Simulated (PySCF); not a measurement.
Gas-phase reaction: Ga(CH3)2NH2 + 2 N → GaH3.NH3 + 2 HCN

Energies from PySCF, thermal terms from the rigid-rotor harmonic-oscillator model, ideal gas at 1 bar. † marks an energy on the PBE0/def2-TZVP geometry and frequencies; other levels use their own. MP2 freezes the core. 6-31G* has spherical d functions here. Open shells (unrestricted): N (multiplicity 4); the rest are closed-shell singlets. B3LYP is the form with VWN-RPA correlation. Ga: all electrons, no relativistic terms. Adducts (GaH3.NH3) have no counterpoise correction, and HF, PBE, BLYP, B3LYP and PBE0 lack dispersion. Methyl groups turn as free rotors in Ga(CH3)2NH2. Ga(CH3)2NH2, GaH3.NH3: computed as isolated molecules; such fragments, hydroxides, amides, oligomers or adducts are transient or little studied in the gas. MP2 isn't extrapolated to the basis-set limit; its ΔH°(298 K) is -596.7 kJ in def2-SVP and -612.6 kJ in def2-TZVPP. The harmonic model lacks anharmonicity and excited electronic states, which grow with temperature; levels with a mode under 35 cm⁻¹ are left out. Soft modes under 120 cm⁻¹ make the harmonic entropy rough for GaH3.NH3.

| level | ΔE electronic, kJ | ΔH°(298 K), kJ | ΔS°(298 K), J/K | ΔG°(2000 K), kJ |
|---|---|---|---|---|
| B3LYP/def2-TZVP† | -628 | -641 | 24 | -679 |
| HF/6-31G* | -133 | -145 | 27 | -189 |
| HF/def2-TZVP† | -158 | -171 | 24 | -208 |
| MP2/def2-TZVPP† | -600 | -613 | 24 | -650 |
| PBE/def2-SVP | -672 | -685 | 23 | -722 |
| r2SCAN/def2-TZVP† | -560 | -573 | 24 | -610 |
| LDA/def2-TZVP† | -726 | -739 | 24 | -776 |
ΔH° is lowest at LDA/def2-TZVP† and highest at HF/6-31G*. No reference value is set beside these.
